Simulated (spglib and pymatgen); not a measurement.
Space group P2₁/c (No. 14); a = 5.2258 Å, b = 5.5721 Å, c = 9.0974 Å, α = γ = 90.00°, β = 124.75°

```tsv
atom	site	symmetry	x	y	z
Y	4e	1	0.2298	0.9267	0.2496
Mn	2b	-1	0.5000	0.5000	0.5000
Co	2c	-1	0.0000	0.0000	0.5000
O	4e	1	0.6367	0.0343	0.2430
O	4e	1	0.8495	0.1865	0.0512
O	4e	1	0.2636	0.2082	0.4441
```

**Question.** Describe the stacking of atomic layers parallel to (001) and the surface mesh of an ideal cut.

**Answer.** Surface mesh 5.226 Å × 5.572 Å, angle 90.0°, area 29.12 Å². The stacking repeats (up to a lateral shift) every 7.475 Å. Layers (atoms within 0.1 Å grouped), per mesh:

```
layer  height (Å)  atoms  formal charge  gap to next (Å)
-----  ----------  -----  -------------  ---------------
1            0.02     O2             -4             0.40
2            0.42  Co Mn             +6             0.40
3            0.82     O2             -4             1.47
4            2.29  O2 Y2             +2             1.47
5            3.76     O2             -4             0.40
6            4.16  Co Mn             +6             0.40
7            4.56     O2             -4             1.47
8            6.02  O2 Y2             +2             1.47
```

With formal charges Y +3, Mn +4, Co +2, O -2: every repeat unit of whole layers carries a dipole, Tasker type III (polar); the ideal cut needs charge compensation.

Structure: Materials Project mp-1189894, relaxed with DFT. By spglib and pymatgen, symprec 0.01 Å.
